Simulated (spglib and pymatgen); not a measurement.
```cif
data_Ba4La4Sb8Se24
_chemical_formula_sum 'Ba4 La4 Sb8 Se24'
_space_group_name_H-M_alt 'P21/c'
_space_group_IT_number 14
_space_group_name_Hall '-P 2ybc'
_cell_length_a 4.43027
_cell_length_b 15.46137
_cell_length_c 17.10164
_cell_angle_alpha 90.000
_cell_angle_beta 92.810
_cell_angle_gamma 90.000
loop_
_atom_site_label
_atom_site_type_symbol
_atom_site_symmetry_multiplicity
_atom_site_Wyckoff_symbol
_atom_site_fract_x
_atom_site_fract_y
_atom_site_fract_z
_atom_site_occupancy
Ba1 Ba 4 e 0.26140 0.20930 0.17220 1
La1 La 4 e 0.29380 0.37310 0.40700 1
Sb1 Sb 4 e 0.29630 0.63050 0.02650 1
Sb2 Sb 4 e 0.73080 0.47290 0.19670 1
Se1 Se 4 e 0.17440 0.01280 0.05850 1
Se2 Se 4 e 0.24930 0.17130 0.37250 1
Se3 Se 4 e 0.76730 0.20720 0.02170 1
Se4 Se 4 e 0.30100 0.41290 0.08930 1
Se5 Se 4 e 0.22180 0.82580 0.22020 1
Se6 Se 4 e 0.67160 0.03200 0.20460 1
```

Q: Do the factor-group analysis of the Γ-point phonons.

A: Point group 2/m, 40 atoms in the primitive cell, 120 modes. Γ = 30Ag + 30Bg + 30Au + 30Bu. Acoustic: Au + 2Bu. IR active: 29Au + 28Bu. Raman active: 30Ag + 30Bg. Silent: none. (Labels as in phonopy's character tables, standard setting.)

Coordinates from mp-1201929 of the Materials Project (computed, not measured). (spglib and pymatgen; tolerance 0.01 Å.)
